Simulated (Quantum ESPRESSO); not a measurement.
**Input and output of a self-consistent single point for KZnF3 (Pm-3m, 5 atoms in the cell) (Quantum ESPRESSO)**

Method: PBE, SSSP 1.1.2 efficiency (PBE) pseudopotentials (plane waves; Quantum ESPRESSO 7.5).

Input as run:

```fortran
&CONTROL
  calculation = 'scf',
  prefix = 'scf',
  outdir = './tmp',
  pseudo_dir = './',
  tprnfor = .true.,
  tstress = .true.,
/
&SYSTEM
  ibrav = 1,
  celldm(1) = 7.547008673,
  nat = 5,
  ntyp = 3,
  ecutwfc = 50,
  ecutrho = 400,
  occupations = 'smearing',
  smearing = 'fd',
  degauss = 0.000734986,
/
&ELECTRONS
  conv_thr = 1.0d-9,
/
ATOMIC_SPECIES
K     39.0983  K.pbe-spn-kjpaw_psl.1.0.0.UPF
Zn    65.3800  Zn_pbe_v1.uspp.F.UPF
F     18.9984  f_pbe_v1.4.uspp.F.UPF
ATOMIC_POSITIONS {crystal}
K     0.000000000    0.000000000    0.000000000
Zn    0.500000000    0.500000000    0.500000000
F     0.500000000    0.000000000    0.500000000
F     0.000000000    0.500000000    0.500000000
F     0.500000000    0.500000000    0.000000000
K_POINTS {automatic}
4 4 4  0 0 0
```

Output, abridged:

```
     file K.pbe-spn-kjpaw_psl.1.0.0.UPF: wavefunction(s)  3S renormalized
     G-vector sticks info
     --------------------
     sticks:   dense  smooth     PW     G-vecs:    dense   smooth      PW
     Sum        1801     889    277                57873    20377    3407

     bravais-lattice index     =            1
     lattice parameter (alat)  =       7.5470  a.u.
     unit-cell volume          =     429.8575 (a.u.)^3
     number of atoms/cell      =            5
     number of atomic types    =            3
     number of electrons       =        50.00
     number of Kohn-Sham states=           30
     kinetic-energy cutoff     =      50.0000  Ry
     charge density cutoff     =     400.0000  Ry
     scf convergence threshold =      1.0E-09
     mixing beta               =       0.7000
     number of iterations used =            8  plain     mixing
     Exchange-correlation=  SLA  PW   PBX  PBC
                           (   1   4   3   4   0   0   0)

     crystal axes: (cart. coord. in units of alat)
               a(1) = (   1.000000   0.000000   0.000000 )
               a(2) = (   0.000000   1.000000   0.000000 )
               a(3) = (   0.000000   0.000000   1.000000 )

     reciprocal axes: (cart. coord. in units 2 pi/alat)
               b(1) = (  1.000000  0.000000  0.000000 )
               b(2) = (  0.000000  1.000000  0.000000 )
               b(3) = (  0.000000  0.000000  1.000000 )

     ./K.pbe-spn-kjpaw_psl.1.0.0.UPF
     Pseudo is Projector augmented-wave + core cor, Zval =  9.0
     Shape of augmentation charge: PSQ
     Using radial grid of 1165 points,  6 beta functions with:
     Q(r) pseudized with 0 coefficients

     ./Zn_pbe_v1.uspp.F.UPF
     Pseudo is Ultrasoft, Zval = 20.0
     Using radial grid of  943 points,  6 beta functions with:
     Q(r) pseudized with  8 coefficients,  rinner =    1.100   1.100   1.100
                                                       1.100   1.100

     ./f_pbe_v1.4.uspp.F.UPF
     Pseudo is Ultrasoft, Zval =  7.0
     Using radial grid of  799 points,  4 beta functions with:
     Q(r) pseudized with  8 coefficients,  rinner =    0.950   0.950   0.950

     atomic species   valence    mass     pseudopotential
     K                 9.00    39.09830     K ( 1.00)
     Zn               20.00    65.38000     Zn( 1.00)
     F                 7.00    18.99840     F ( 1.00)

     48 Sym. Ops., with inversion, found

   Cartesian axes

     site n.     atom                  positions (alat units)
         1        K      tau(   1) = (   0.0000000   0.0000000   0.0000000  )
         2        Zn     tau(   2) = (   0.5000000   0.5000000   0.5000000  )
         3        F      tau(   3) = (   0.5000000   0.0000000   0.5000000  )
         4        F      tau(   4) = (   0.0000000   0.5000000   0.5000000  )
         5        F      tau(   5) = (   0.5000000   0.5000000   0.0000000  )

     number of k points=    10  Fermi-Dirac smearing, width (Ry)=  0.0007
                       cart. coord. in units 2pi/alat
        k(    1) = (   0.0000000   0.0000000   0.0000000), wk =   0.0312500
        k(    2) = (   0.0000000   0.0000000   0.2500000), wk =   0.1875000
        k(    3) = (   0.0000000   0.0000000  -0.5000000), wk =   0.0937500
   [... 7 lines left out ...]

     Dense  grid:    57873 G-vectors     FFT dimensions: (  50,  50,  50)

     Smooth grid:    20377 G-vectors     FFT dimensions: (  36,  36,  36)

     Initial potential from superposition of free atoms

     starting charge      49.9810, renormalised to      50.0000

     Self-consistent Calculation

     iteration #  1     ecut=    50.00 Ry     beta= 0.70
     Davidson diagonalization with overlap
     ethr =  1.00E-02,  avg # of iterations =  5.1

     total energy              =    -720.63180841 Ry
     estimated scf accuracy    <       0.51386864 Ry

     iteration #  2     ecut=    50.00 Ry     beta= 0.70
     Davidson diagonalization with overlap
     ethr =  1.03E-03,  avg # of iterations =  5.1

     total energy              =    -720.75180035 Ry
     estimated scf accuracy    <       0.54710843 Ry

     iteration #  3     ecut=    50.00 Ry     beta= 0.70
     Davidson diagonalization with overlap
     ethr =  1.03E-03,  avg # of iterations =  2.0

     total energy              =    -720.86433220 Ry
     estimated scf accuracy    <       0.00336916 Ry

   [... 4 blocks of this kind left out ...]

     iteration #  8     ecut=    50.00 Ry     beta= 0.70
     Davidson diagonalization with overlap
     ethr =  4.31E-10,  avg # of iterations =  2.0

     total energy              =    -720.86552399 Ry
     estimated scf accuracy    <          1.2E-09 Ry

     iteration #  9     ecut=    50.00 Ry     beta= 0.70
     Davidson diagonalization with overlap
     ethr =  2.49E-12,  avg # of iterations =  3.1

     End of self-consistent calculation

          k = 0.0000 0.0000 0.0000 (  2553 PWs)   bands (ev):

  -116.8984 -71.1194 -71.1194 -71.1194 -21.7072 -16.4344 -15.7480 -15.7480
    -5.2001  -5.2001  -5.2001   1.0382   1.0382   1.0382   1.9650   1.9650
     1.9650   2.3377   2.3377   3.1859   3.1859   3.1859   3.4272   3.4272
     3.4272   9.4627  14.0525  14.0525  15.0656  16.4126

          k = 0.0000 0.0000 0.2500 (  2561 PWs)   bands (ev):

  -116.8984 -71.1195 -71.1194 -71.1194 -21.6929 -16.3628 -15.8175 -15.7440
    -5.1936  -5.1729  -5.1729   0.2062   1.0769   1.0769   1.7212   1.7212
     1.9675   2.3381   2.5062   3.0665   3.2462   3.2462   3.5087   3.5087
     3.6069  10.6155  14.4127  14.5296  15.7391  16.4861

   [... 8 blocks of this kind left out ...]

     the Fermi energy is     7.4484 ev

!    total energy              =    -720.86552399 Ry
     estimated scf accuracy    <          7.4E-11 Ry
     smearing contrib. (-TS)   =       0.00000000 Ry
     internal energy E=F+TS    =    -720.86552399 Ry

     The total energy is F=E-TS. E is the sum of the following terms:
     one-electron contribution =    -541.94903734 Ry
     hartree contribution      =     295.38659446 Ry
     xc contribution           =     -81.98724079 Ry
     ewald contribution        =    -336.89604476 Ry
     one-center paw contrib.   =     -55.41979557 Ry

     convergence has been achieved in   9 iterations

     Forces acting on atoms (cartesian axes, Ry/au):

     atom    1 type  1   force =     0.00000000    0.00000000    0.00000000
   [... zero for the other atoms too ...]

     Total force =     0.000000     Total SCF correction =     0.000000

          total   stress  (Ry/bohr**3)                   (kbar)     P=       86.29
   0.00058657   0.00000000   0.00000000           86.29        0.00        0.00
   0.00000000   0.00058657   0.00000000            0.00       86.29        0.00
   0.00000000   0.00000000   0.00058657            0.00        0.00       86.29

   JOB DONE.
```

The run converged in 9 iterations.

The starting cell has typed, rounded lattice constants, without a prior relaxation at this level. Its lattice was rescaled by a random factor within 2.5 % of one. With a pressure of about 9 GPa the cell is away from its equilibrium volume at this level.
